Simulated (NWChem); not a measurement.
System: CH3NOSn; SMILES O=C=[N][SnH3]

Computed with NWChem. def2 effective core potentials on Sn; no spin-orbit coupling. B3LYP is NWChem's, with the RPA form of VWN correlation. Each level has its own optimisation; frequencies are unscaled.

```
level                                                r N–Sn (Å)  r C–N (Å)  r C–O (Å)  highest harmonic frequency (cm⁻¹)  lowest (cm⁻¹)  zero-point energy (kcal/mol)
---------------------------------------------------  ----------  ---------  ---------  ---------------------------------  -------------  ----------------------------
B3LYP/3-21G (all-electron, non-relativistic)              1.998      1.198      1.198                               2395            111                          20.8
Hartree-Fock/3-21G (all-electron, non-relativistic)       1.984      1.177      1.176                               2506            143                          22.5
PBE-D3(BJ)/def2-SVP (core potentials)                       [?]        [?]        [?]                                [?]            [?]                           [?]
```

### Question
Some entries are withheld; supply them.

### Answer

- PBE-D3(BJ)/def2-SVP (core potentials), r N–Sn (Å): 2.053
- PBE-D3(BJ)/def2-SVP (core potentials), r C–N (Å): 1.217
- PBE-D3(BJ)/def2-SVP (core potentials), r C–O (Å): 1.186
- PBE-D3(BJ)/def2-SVP (core potentials), highest harmonic frequency (cm⁻¹): 2346
- PBE-D3(BJ)/def2-SVP (core potentials), lowest (cm⁻¹): 18
- PBE-D3(BJ)/def2-SVP (core potentials), zero-point energy (kcal/mol): 20.1
